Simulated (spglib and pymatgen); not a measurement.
Ca(NiO2)4: one structure

An unreduced description of a crystal follows.

```
Ca(NiO2)4
1.0
    2.83282     4.90658     0.00000
   -2.83282     1.63553     5.55522
   -2.83282    -1.63553    11.11043
Ca Ni O
1 4 8
Cartesian
  0.14498   2.72224   4.60611
 -4.10425   0.26895  12.93893
 -2.68784   1.08671   7.38372
 -2.68784   2.72224  12.93893
 -1.27143   3.54000   7.38372
  0.14498   2.72223   8.33638
 -2.68781   1.08672  11.98616
  0.14501   1.18002   2.81577
  0.14501   4.26446   6.39628
 -4.02343   1.85781  13.92626
 -1.19058   1.95115   6.39628
 -1.35222   3.58664  11.95155
  1.48060   3.49332   2.81577
```

Task: Determine the space group and list the independent atoms.

Result: Trigonal, point group -3m, Pearson symbol hR13; the primitive cell holds 13 atoms. Sites, in one of the equivalent choices of origin:

Space group R-3m, hexagonal axes (No. 166); a = b = 5.6656 Å, c = 16.6657 Å, α = β = 90.00°, γ = 120.00°

```csv
atom,site,symmetry,x,y,z
Ca,3b,-3m,0.0000,0.0000,0.5000
Ni,3a,-3m,0.0000,0.0000,0.0000
Ni,9e,.2/m,0.0000,0.5000,0.0000
O,6c,3m,0.0000,0.0000,0.2762
O,18h,.m,0.1762,0.3524,0.0592
```

Structure: Materials Project mp-18718, relaxed with DFT. Analysis: spglib and pymatgen, 0.01 Å.
